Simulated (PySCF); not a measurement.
Gas-phase reaction: 5 I2 + 2 BH2 → 2 BI3 + 4 HI

Computed with PySCF and rigid-rotor harmonic-oscillator thermochemistry at 1 bar. S°(298 K) at PBE0/def2-TZVP differs from the NASA 1993 table for BH2 (+14 J/mol/K); whether the harmonic model or the table's entry is off was not settled. † marks an energy on the PBE0/def2-TZVP geometry and frequencies; other levels use their own. MP2 and CCSD(T) freeze the core. Open shells (unrestricted): BH2 (multiplicity 2); the rest are closed-shell singlets. I: scalar-relativistic def2 core potential, no spin-orbit coupling. MP2 isn't extrapolated to the basis-set limit; its ΔH°(298 K) is -962.0 kJ in def2-SVP and -962.8 kJ in def2-TZVPP. CCSD(T) isn't extrapolated to the basis-set limit; its ΔH°(298 K) is -921.1 kJ in def2-SVP and -903.4 kJ in def2-TZVPP. The harmonic model lacks anharmonicity and excited electronic states, which grow with temperature; levels with a mode under 35 cm⁻¹ are left out. Soft modes under 120 cm⁻¹ make the harmonic entropy rough for BI3.

```tsv
level	ΔE electronic, kJ	ΔH°(298 K), kJ	ΔS°(298 K), J/K	ΔG°(2000 K), kJ
CCSD(T)/def2-SVP†	-919	-921	-164	-618
HF/def2-TZVP†	-628	-631	-164	-327
MP2/def2-SVP†	-960	-962	-164	-659
PBE/def2-SVP	-887	-890	-167	-580
PBE0/def2-TZVP	-817	-819	-164	-516
ωB97M-V/def2-TZVP†	-838	-840	-164	-537
```
ΔH° is lowest at MP2/def2-SVP† and highest at HF/def2-TZVP†. No reference value is set beside these.
